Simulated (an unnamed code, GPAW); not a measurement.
# STM contrast on 1T-IrSeTe under 2H-NbSTe, AA', part 2 of 3

Wanted: filled- and empty-state images of 1T-IrSeTe under 2H-NbSTe, AA', with its work function.

GPAW 26.7.0 and the unnamed code; unnamed-code plane waves; layer without images along its normal, relaxation of atoms and in-plane cell, with D3(BJ) dispersion (the session's first sound run).

So far. Step 2 (Relaxing the atoms): The relaxation lowered the energy of the cell by 0.189 eV.

**3. The slab's potential**

The work function is the vacuum plateau of the electrostatic potential less the Fermi level; a dipole layer lets the two faces have plateaus of their own.

This step: GPAW, PAW setups; slab in vacuum (GPAW 26.7.0).

The cell differs from the one that the last finished run ended in (c 42.864 → 27.369 Å).

File run.py:

```python
import json
import numpy as np
from ase import Atoms
from ase.dft.stm import STM
from gpaw import GPAW, PW

slab = Atoms(
    ['Te', 'Ir', 'Se', 'Te', 'Nb', 'S'],
    positions=[
        [1.78325, 1.02956, 9.00000],
        [-0.00000, -0.00000, 10.76270],
        [0.00000, 2.05912, 12.06862],
        [-0.00000, -0.00000, 15.06588],
        [0.00000, 2.05912, 17.00050],
        [-0.00000, -0.00000, 18.36930]],
    cell=[[3.5665, -0.0, -0.0], [-1.78325, 3.08868, -0.0], [-0.0, -0.0, 27.3693]],
    pbc=[True, True, False])

slab.calc = GPAW(mode=PW(400), xc='PBE', kpts={'size': (9, 9, 1), 'gamma': True},
                 occupations={'name': 'fermi-dirac', 'width': 0.05}, nbands='140%',
                 convergence={'density': 1e-05}, maxiter=200,
                 poissonsolver={'dipolelayer': 'xy'},
                 symmetry={'tolerance': 1e-3}, txt='slab.txt')
result = {}
energy = slab.get_potential_energy()
fermi = slab.calc.get_fermi_level()
v = slab.calc.get_electrostatic_potential().mean((0, 1)) - fermi
n = slab.calc.get_pseudo_density().mean((0, 1))
L = slab.cell[2, 2]
z = np.arange(len(v)) * L / len(v)
low, high = slab.positions[:, 2].min(), slab.positions[:, 2].max()
below, above = np.interp([low - 6.8, high + 6.8], z, v)
slopes = [np.interp(x, z, np.gradient(v, z)) for x in (low - 6.8, high + 6.8)]
eps = np.array([[slab.calc.get_eigenvalues(k, s) for k in range(len(slab.calc.get_ibz_k_points()))]
                for s in range(slab.calc.get_number_of_spins())]) - fermi
top, bottom = eps[eps < 0].max(), eps[eps > 0].min()
dipole = slab.get_dipole_moment()[2]
print(f'energy {energy:.4f} eV, Fermi level {fermi:.4f} eV, dipole {dipole:.5f} e A')
print(f'potential 6.8 A off the faces, from the Fermi level: lower {below:.4f} eV, upper {above:.4f} eV')
print(f'slope of the potential there: lower {slopes[0]:.5f}, upper {slopes[1]:.5f} eV/A')
print(f'nearest levels on the mesh: {top:.4f} and {bottom:.4f} eV')
print('magnetic moment', round(slab.get_magnetic_moment(), 3))
result.update(energy=energy, fermi=fermi, dipole=dipole, below=below, above=above, slopes=slopes, edges=[top, bottom],
              z=z.tolist(), v=v.tolist(), n=n.tolist(), positions=slab.positions.tolist(),
              forces=slab.get_forces(apply_constraint=False).tolist(), moments=slab.get_magnetic_moments().tolist())

# Images need the states of the whole zone, up to time reversal
slab.calc = slab.calc.fixed_density(symmetry={'point_group': False}, txt='states.txt',
                                    convergence={'bands': 'CBM+1.8'})
stm = STM(slab)
result['stm'] = []
for bias in [-2.0, -1.0, 1.5]:
    height = high + 3.5
    current = stm.get_averaged_current(bias, height)
    x, y, h = stm.scan(bias, current)
    i, f = divmod(height / L * stm.ldos.shape[2], 1)
    I = abs((1 - f) * stm.ldos[:, :, int(i)] + f * stm.ldos[:, :, int(i) + 1])
    print(f'bias {bias} V: mean current at 3.5 A {current:.4e}, corrugation {np.ptp(h):.4f} A')
    result['stm'].append(dict(bias=bias, current=current, h=(h - high).tolist(), I=I.tolist()))
json.dump(result, open('result.json', 'w'))
```

Launch:

```
> OMP_NUM_THREADS=1 OPENBLAS_NUM_THREADS=2 python run.py
```

Numbers of over 12 decimals in the logs are rounded to 6 here.

The log of the run:

```text
energy -36.2046 eV, Fermi level 0.7577 eV, dipole -0.05971 e A
potential 6.8 A off the faces, from the Fermi level: lower 4.5737 eV, upper 5.5430 eV
slope of the potential there: lower 0.00004, upper -0.00006 eV/A
nearest levels on the mesh: -0.0298 and 0.0121 eV
magnetic moment 0.0
bias -2.0 V: mean current at 3.5 A 8.7146e-06, corrugation 0.5131 A
bias -1.0 V: mean current at 3.5 A 3.2046e-06, corrugation 0.5002 A
bias 1.5 V: mean current at 3.5 A 1.5070e-05, corrugation 0.2694 A
```

This step gave:

| Item | Value |
| --- | --- |
| dipole along the normal | -0.05971 e·Å |
| levels nearest the Fermi level on the mesh | -0.02983, 0.01210 eV from the Fermi level |
| upper work function | 5.543 eV |
| lower work function | 4.574 eV |
| corrugation -2 | 0.5131 Å |
| corrugation -1 | 0.5002 Å |
| corrugation 1.5 | 0.2694 Å |

The electrostatic potential energy of an electron (without an applied field's), less the Fermi level, planar mean oscillates, so the rows of the table below give means over windows of 1 Å about each position, cut where the curve ends. Its maxima inside the range that stand out by 2 % of the span (Å: eV): 9.9: -4.63, 11.4: -9.11, 13.5: 3.42, 16.0: -3.18, 17.7: -7.17. Its minima: 9.0: -20.8, 10.8: -16.8, 12.1: -17.9, 15.1: -20.1, 17.0: -17.4, 18.4: -14.6.

Electrostatic potential energy of an electron (without an applied field's), less the Fermi level, planar mean against z; means over each step:

```tsv
z (Å)	electrostatic potential energy of an electron (without an applied field's), less the Fermi level, planar mean (eV)
0	4.76
1	4.57
2	4.57
3	4.57
4	4.57
5	4.57
6	4.55
7	4.22
8	-0.650
9	-16.3
10	-7.44
11	-13.5
12	-13.6
13	0.463
14	0.394
15	-15.5
16	-5.60
17	-14.1
18	-10.5
19	-1.61
20	5.19
21	5.53
22	5.54
23	5.54
24	5.54
25	5.54
26	5.54
27	5.48
```

The pseudo valence density, planar mean oscillates, so the rows of the table below give means over windows of 1 Å about each position, cut where the curve ends. Its maxima inside the range that stand out by 2 % of the span (Å: e/Å³): 8.6: 0.287, 10.7: 1.37, 12.4: 0.334, 14.5: 0.294, 15.6: 0.354, 17.1: 1.07. Its minima: 9.0: 0.0985, 12.2: 0.237, 13.5: 0.0708, 15.0: 0.118, 16.0: 0.310.

Table of pseudo valence density, planar mean by z; means over each step:

```tsv
z (Å)	pseudo valence density, planar mean (e/Å³)
5	6.4e-5
6	1.0e-3
7	0.0153
8	0.160
9	0.215
10	0.519
11	1.01
12	0.359
13	0.169
14	0.156
15	0.211
16	0.354
17	0.852
18	0.446
19	0.227
20	0.0211
21	8.5e-4
22	3.6e-5
```

Tip height over the top atom over a1 and a2. Sample bias -2 V, constant current at the mean current 3.5 Å over the top atom.

Ten even steps from '_' (3.19 Å) to '@' (3.70 Å):
```
@@@@@@%%##**==--------==**##%%@@@@@@
@@@@%%##**==--::::::--==**##%%@@@@@@
%%%%##**++--::....::--++**##%%%%@@@@
%%##**++==::..__..::==++**##%%%%%%%%
##**==--::..____..::--==**##########
++==--::..______..::--==++**######**
==--::..________..::--==++++****++++
----::..........::----==============
----::::::::::::------============--
--------==--------------------------
======++++==========------------====
++**********++++====----------====++
############**++====--------====++**
%%%%%%%%%%####**====------====**####
%%@@@@%%%%####**====----====**####%%
@@@@@@@@%%####++====--====++####%%@@
@@@@@@@@%%##**++==----==++**##%%@@@@
@@@@@@%%%%##++==------==++##%%%%@@@@
```
Columns: a1 from 0 to 0.944; rows upwards: a2 from 0 to 0.944.

Local density of states summed over the bias window over a1 and a2. Sample bias -2 V, constant height 3.5 Å over the top atom.

Values in units of 1e-5 arbitrary, 12 rows by 16 columns, each cell a mean:
```
1.6 1.5 1.3 1.1 0.9 0.8 0.6 0.6 0.6 0.7 0.8 1.0 1.2 1.4 1.6 1.6
1.4 1.3 1.1 0.9 0.8 0.6 0.5 0.5 0.6 0.7 0.8 1.0 1.2 1.4 1.5 1.5
1.1 1.0 0.8 0.7 0.6 0.5 0.4 0.5 0.6 0.7 0.8 1.0 1.1 1.2 1.3 1.2
0.9 0.8 0.7 0.5 0.5 0.4 0.4 0.5 0.6 0.7 0.8 0.9 1.0 1.1 1.1 1.0
0.7 0.6 0.5 0.5 0.4 0.4 0.5 0.5 0.6 0.7 0.7 0.8 0.8 0.8 0.8 0.8
0.6 0.6 0.5 0.5 0.5 0.5 0.5 0.6 0.6 0.6 0.7 0.7 0.7 0.7 0.7 0.7
0.7 0.7 0.7 0.7 0.7 0.7 0.7 0.7 0.6 0.6 0.6 0.6 0.6 0.6 0.6 0.7
0.8 0.9 0.9 0.9 0.9 0.8 0.8 0.7 0.7 0.6 0.6 0.6 0.6 0.7 0.7 0.8
1.1 1.2 1.2 1.2 1.1 1.0 0.9 0.8 0.7 0.6 0.6 0.6 0.7 0.8 0.9 1.0
1.4 1.4 1.4 1.3 1.2 1.1 0.9 0.8 0.7 0.6 0.6 0.7 0.8 0.9 1.1 1.2
1.6 1.6 1.5 1.4 1.2 1.0 0.9 0.7 0.7 0.6 0.7 0.8 1.0 1.2 1.3 1.5
1.7 1.6 1.5 1.3 1.1 0.9 0.8 0.7 0.6 0.7 0.8 0.9 1.1 1.3 1.5 1.6
```
Columns: a1 from 0 to 0.944; rows upwards: a2 from 0 to 0.944.

Tip height over the top atom over a1 and a2. Sample bias -1 V, constant current at the mean current 3.5 Å over the top atom.

Values in Å, 12 rows by 16 columns, each cell a mean:
```
3.66 3.65 3.62 3.57 3.51 3.44 3.38 3.35 3.36 3.40 3.46 3.53 3.59 3.63 3.65 3.66
3.64 3.61 3.57 3.50 3.43 3.36 3.30 3.29 3.33 3.39 3.46 3.54 3.59 3.63 3.64 3.64
3.58 3.53 3.46 3.39 3.32 3.24 3.21 3.23 3.32 3.39 3.46 3.53 3.58 3.60 3.61 3.60
3.51 3.45 3.38 3.31 3.23 3.19 3.19 3.23 3.32 3.39 3.46 3.52 3.55 3.57 3.57 3.55
3.42 3.37 3.31 3.25 3.21 3.21 3.23 3.28 3.35 3.40 3.45 3.49 3.51 3.51 3.50 3.47
3.39 3.35 3.32 3.30 3.28 3.29 3.31 3.34 3.38 3.42 3.44 3.47 3.48 3.47 3.45 3.43
3.41 3.40 3.40 3.40 3.40 3.40 3.40 3.41 3.43 3.44 3.44 3.45 3.45 3.44 3.44 3.43
3.48 3.48 3.49 3.49 3.48 3.48 3.47 3.46 3.45 3.45 3.44 3.44 3.45 3.45 3.46 3.47
3.57 3.58 3.58 3.58 3.57 3.55 3.52 3.49 3.47 3.45 3.44 3.45 3.47 3.49 3.52 3.55
3.62 3.63 3.63 3.62 3.60 3.57 3.53 3.49 3.46 3.44 3.45 3.47 3.50 3.54 3.57 3.60
3.66 3.66 3.65 3.63 3.60 3.56 3.51 3.46 3.43 3.43 3.45 3.49 3.54 3.59 3.62 3.64
3.67 3.67 3.65 3.62 3.58 3.53 3.46 3.42 3.40 3.41 3.45 3.52 3.57 3.61 3.64 3.66
```
Columns: a1 from 0 to 0.944; rows upwards: a2 from 0 to 0.944.

Local density of states summed over the bias window over a1 and a2. Sample bias -1 V, constant height 3.5 Å over the top atom.

Values in units of 1e-6 arbitrary, 12 rows by 16 columns, each cell a mean:
```
5.4 5.1 4.6 4.0 3.3 2.8 2.4 2.2 2.2 2.5 2.9 3.5 4.2 4.8 5.2 5.5
4.9 4.5 3.9 3.2 2.7 2.2 1.9 1.9 2.0 2.4 2.9 3.5 4.2 4.7 5.1 5.1
4.0 3.5 2.9 2.4 2.0 1.7 1.5 1.6 1.9 2.4 2.9 3.5 4.0 4.3 4.4 4.4
3.3 2.8 2.3 1.9 1.6 1.4 1.4 1.6 2.0 2.4 2.9 3.4 3.7 3.8 3.8 3.7
2.6 2.3 2.0 1.7 1.5 1.5 1.6 1.8 2.1 2.5 2.9 3.1 3.3 3.3 3.2 3.0
2.4 2.2 2.0 1.9 1.8 1.8 1.9 2.1 2.4 2.6 2.8 3.0 3.0 3.0 2.9 2.7
2.6 2.5 2.5 2.5 2.5 2.5 2.5 2.6 2.7 2.8 2.8 2.9 2.9 2.8 2.8 2.7
3.0 3.1 3.1 3.1 3.1 3.1 3.0 2.9 2.9 2.9 2.8 2.8 2.8 2.9 2.9 3.0
3.9 4.0 4.1 4.0 3.9 3.6 3.4 3.2 3.0 2.9 2.8 2.9 3.0 3.2 3.4 3.6
4.6 4.8 4.7 4.6 4.2 3.8 3.5 3.2 2.9 2.8 2.8 3.0 3.2 3.5 3.9 4.3
5.4 5.4 5.2 4.8 4.3 3.8 3.3 2.9 2.7 2.7 2.9 3.2 3.6 4.1 4.6 5.1
5.6 5.5 5.2 4.6 4.0 3.5 3.0 2.6 2.5 2.6 2.9 3.4 3.9 4.5 5.1 5.5
```
Columns: a1 from 0 to 0.944; rows upwards: a2 from 0 to 0.944.

Tip height over the top atom over a1 and a2. Sample bias 1.5 V, constant current at the mean current 3.5 Å over the top atom.

Ten even steps from '_' (3.37 Å) to '@' (3.63 Å):
```
@@@@%%%%**++--::::::::--++**%%%%@@@@
@@%%%%##++==::::..::::==++##%%%%@@@@
%%%%##**==::........::==**##%%%%%%%%
##**++==::....__....::==++**####%%##
**++==::..________..::==++****####**
==--::....______....::--==++++**++++
--::::..________..::::--============
::::......__......::::--------------
::::::........::::::::--::::::::--::
::::::::::::::::::::::::::::::::::::
----========--------::::::::::::----
==++++**++++====--::::::..::::::--==
****####****++==--::::::::::::--==++
##%%%%%%##**++==--::::::::::--==++**
%%%%%%%%####**==--::::::::--==**####
@@@@@@%%%%##++==----::----==++##%%%%
@@@@@@%%##**++==--::::--==++**##%%@@
@@@@@@%%##**==--::::::--==**##%%@@@@
```
Columns: a1 from 0 to 0.944; rows upwards: a2 from 0 to 0.944.

Local density of states summed over the bias window over a1 and a2. Sample bias 1.5 V, constant height 3.5 Å over the top atom.

Ten even steps from '_' (1.16 × 1e-5 arbitrary) to '@' (2.11 × 1e-5 arbitrary):
```
@@@@%%##++==::........::==++##%%@@@@
%%%%##++==--..........--==++##%%%%@@
####++==--::..____..::--==++####%%%%
**++==--::..______..::--==++****##**
====--::..________..::--====++++++++
--::....__________....::--==========
::....____________....::------------
::....__________....::::::::::::::::
....................::::::::::::::::
::....::::::....::::::..........::::
::::--------::::::::............::::
--==========----::::..........::::--
==++++++++====--::::........::::--==
**######**++==--::::......::::--==++
##%%%%##**++==--::::....::::--==++**
%%@@%%%%##++==--::::::::::--==++##%%
@@@@@@%%**++==--::::::::--==++**%%@@
@@@@%%##**==--::::..::::--==**##%%@@
```
Columns: a1 from 0 to 0.944; rows upwards: a2 from 0 to 0.944.

Force by atom:

```tsv
atom	x (eV/Å)	y (eV/Å)	z (eV/Å)	size
Te1	0.000	0.000	-0.045	0.045
Ir2	0.000	0.000	-0.169	0.169
Se3	0.000	0.000	-0.012	0.012
Te4	0.000	0.000	0.104	0.104
Nb5	0.000	0.000	0.055	0.055
S6	0.000	0.000	0.067	0.067
```

The potential is flat to 5.8e-5 eV/Å where it is read, so the vacuum is wide enough. The geometry is the other program's minimum (found with a dispersion term); here the largest force on a free atom is 0.17 eV/Å.

**4. A second plane-wave code**

A second program with its own datasets checks the number independently.

This step: unnamed-code plane waves; slab in vacuum with a dipole correction (unnamed code).

File input.yaml:

```yaml
crystal:
  lattice:
    - [3.5664987103, 0.0, 0.0]
    - [-1.7832493551, 3.0886784856, 0.0]
    - [0.0, 0.0, 42.8636465598]
  atoms:
    - { symbol: Te, position: [0.6666666667, 0.3333333333, 0.2098127824] }
    - { symbol: Ir, position: [0.0, 0.0, 0.2509362591] }
    - { symbol: Se, position: [0.3333333333, 0.6666666667, 0.2814029622] }
    - { symbol: Te, position: [0.0, 0.0, 0.3513284794] }
    - { symbol: Nb, position: [0.3333333333, 0.6666666667, 0.3964628114] }
    - { symbol: S, position: [0.0, 0.0, 0.4283966043] }
kpoints:
  mp_grid: { grid: [9, 9, 1] }
hamiltonian:
  xc: pbe
scf:
  occupations: { method: fermi_dirac, width: 0.05 }
efield:
  axis: 3
  dipole_correction: true
  ramp_width: 0.05
output:
  forces: true
  band_densities:
    - { e_range: [-2.0, 0] }
    - { e_range: [-1.0, 0] }
    - { e_range: [0, 1.5] }
  write_potential: true
  write_density: true
  volumetric_format: npy
  elf: true
```

Launch:

```
> dft run input.yaml --threads 2 --pin off --max-ram 4096MiB --backend cpu --events-out ev --progress --plain --runs-dir out
```

The log of the run:

```text
[...]
Crystal: 6 atoms, lattice volume = 472.176 Å³
Basis set: ecut = 420 eV, 9113 PW (Γ), exchange–correlation on 48×48×576 points (8 copies of the dense FFT grid, shifted against one another)
Bands: 51, of which v1, the nominal top of the filled ones, is band 42 counted from 1 (41 counted from 0)
Symmetry: 6 space group operations
[...]
k-points: 12 of 81 (time reversal used)
[...]
SCF iter   1: F=—  HF=-36821.235600 eV  |F-HF|=—  |Δ(HF+E_count)|=         —  Δρ=5.19e-3  dr2=3.87e0  ethr=1.77e-3  p=-0.041 e·Å  D=-1.56e-2 V/Å  ΔV_dip=0.67 eV  dr2_dipole=8.87e-1  V_vac-E_F(+/−)=5.23/4.56 eV  ⟨swp⟩=9.4  Hψ=2671  notcnv=0  defer=7
efield: sawtooth ramp at fractional position 0.7941 (placed from the atoms, in the widest stretch of the axis that holds none; the zero of the levels goes with the place), width 0.0500; the density the first Hamiltonian is built on has a dipole p = -0.041 e·Å; the dipole correction subtracts the counter field D = -1.56e-2 V/Å, which shifts the + side's vacuum level by +0.67 eV against the − side's; the planar-averaged density in the ramp window peaks in size at 3.1e-6 e/Å³
[...]
SCF iter   2: F=—  HF=-36821.174222 eV  |F-HF|=—  |Δ(HF+E_count)|=   6.14e-2  Δρ=1.18e-3  dr2=2.76e-2  ethr=1.77e-3  p=-0.059 e·Å  D=-2.25e-2 V/Å  ΔV_dip=0.97 eV  dr2_dipole=5.35e-3  V_vac-E_F(+/−)=5.57/4.60 eV  ⟨swp⟩=1.5  Hψ=714  notcnv=0  defer=17
[...]
SCF iter   9: F=-36821.173176 eV  HF=-36821.173176 eV  |F-HF|=4.75e-8  |Δ(HF+E_count)|=   5.84e-8  Δρ=1.39e-6  dr2=4.12e-8  ethr=1.19e-10  p=-0.060 e·Å  D=-2.29e-2 V/Å  ΔV_dip=0.98 eV  dr2_dipole=4.27e-9  V_vac-E_F(+/−)=5.54/4.56 eV  ⟨swp⟩=23.8  Hψ=4656  notcnv=0
SCF 1 converged in 9 iterations: F = -36821.173176 eV  dr2 = 4.12e-8
[...]
WARN: The input density's exchange-correlation potential varies sharply where the density is thin. Do not read a vacuum level from v_tot or v_xc, or from such a field of the output density. On a cell that repeats whose density bears no net charge and no dipole along the vacuum's axis use v_es (v_loc + v_h of the components); under efield.dipole_correction with no amplitude use v_es + v_field, which holds any external [...]
SCF converged after 9 iterations
Free energy (F): -36821.173176 eV
[...]
Internal energy: -36821.127083 eV  (E = F + TS)
E sigma→0 (E₀):  -36821.150130 eV
Entropy (-TS):   -0.046093 eV (-7.682 meV/atom)
Fermi energy:    -0.157432 eV
Dipole field:    D = -0.022970 V/Å  (p = -0.059937 e·Å, saw-weighted, corrected)
Work function:   Φ+ = 5.5384 eV   Φ− = 4.5539 eV
Levels:          The Fermi level and band energies are counted from a zero that moves with the ramp; work functions are not
[...]
--- Forces (eV/Å), atoms counted from 1 ---
  atom   1  Te    -0.00000000     0.00000000    -0.14242061
  atom   2  Ir    -0.00000000    -0.00000000    -0.06727159
  atom   3  Se     0.00000000    -0.00000000    -0.02518423
  atom   4  Te    -0.00000000     0.00000000     0.04027735
  atom   5  Nb    -0.00000000     0.00000000     0.08792310
  atom   6  S     -0.00000000     0.00000000     0.10665671
  max |Σ_I F_I| component: 1.93e-5 eV/Å
--- Band table (eV; the first three rows and the last of 12) ---
  k-point 0: bands = [... 38 lower, -0.7633, -0.2607, 0.3237, 0.3237, 0.9118, 2.5883, 2.5883, 2.9637, ... 5 higher]
  k-point 1: bands = [... 38 lower, -0.8988, -0.8834, 0.3477, 0.4393, 0.6896, 2.1411, 2.3188, 2.6533, ... 5 higher]
  k-point 2: bands = [... 38 lower, -1.3194, -1.0684, -0.1878, 0.0826, 0.1564, 1.3925, 2.1191, 2.2476, ... 5 higher]
  k-point 11: bands = [... 38 lower, -1.8999, -1.5193, -0.9626, -0.7525, -0.0165, 0.9261, 1.2607, 1.9185, ... 5 higher]
--- Band densities, each state counted as filled ---
  window                                       electrons  max residual (eV)  cut levels
  e_range: [-2, 0]                              9.629630             3.1e-9           0
  e_range: [-1, 0]                              4.469136             3.1e-9           0
  e_range: [0, 1.5]                             2.888889             4.4e-4           0
```

Wall time 14 s (2 threads); peak memory 0.88 GiB; 26 s of CPU time.

In the SCF lines HF is the Harris–Foulkes energy and dr2 the Hartree energy of the density residual, in eV; the loop may stop once dr2 is under the threshold and the program's other checks hold. Hψ counts applications of the Hamiltonian.

Numbers from this step:

* free energy: -36821.1732 eV
* upper work function: 5.538 eV
* lower work function: 4.554 eV
* dipole along the normal: -0.05994 e·Å
* dipole field: -0.02297 V/Å
* vacuum level above: 5.381 eV
* vacuum level below: 4.396 eV
* corrugation e range -2 0 3.5: 0.5144 Å
* decay e range -2 0: 1.469 Å⁻¹
* apparent barrier e range -2 0: 8.217 eV, hbar² kappa² / 2m (holds the in-plane momentum too)
* corrugation e range -1 0 3.5: 0.5161 Å
* decay e range -1 0: 1.408 Å⁻¹
* apparent barrier e range -1 0: 7.550 eV, hbar² kappa² / 2m (holds the in-plane momentum too)
* corrugation e range 0 1.5 3.5: 0.2618 Å
* decay e range 0 1.5: 1.135 Å⁻¹
* apparent barrier e range 0 1.5: 4.909 eV, hbar² kappa² / 2m (holds the in-plane momentum too)

(Part 2 of 3 ends here.)

[Logs are printed without paths, hosts, clocks, repeated set-up lines and the standing remarks that a program may print on its own settings, such as how far it seeks lower states.]

[Hosts, paths, dates, database ids (printed as entryN), source tags and the programs' standing remarks are cut or masked in the printed files.]
